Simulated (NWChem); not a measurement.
```csv
,SMILES,formula,geometry optimised at
A,FC(F)=C[SiH3],C2H4F2Si,B3LYP/6-31G* (spherical d)
B,C=C(F)[SiH2]F,C2H4F2Si,B3LYP/6-31G* (spherical d)
C,C/C=C/C#N,C4H5N,PBE0/def2-SVP
D,C=C[SiH](F)F,C2H4F2Si,B3LYP/6-31G* (spherical d)
```

Task: Rank by dipole moment, lowest first, as NWChem gives it at TPSSh/def2-TZVP. Flexible species stand in one conformer each, which need not be the lowest.

Result: B (0.27 D), A (0.86 D), D (2.17 D), C (4.78 D)
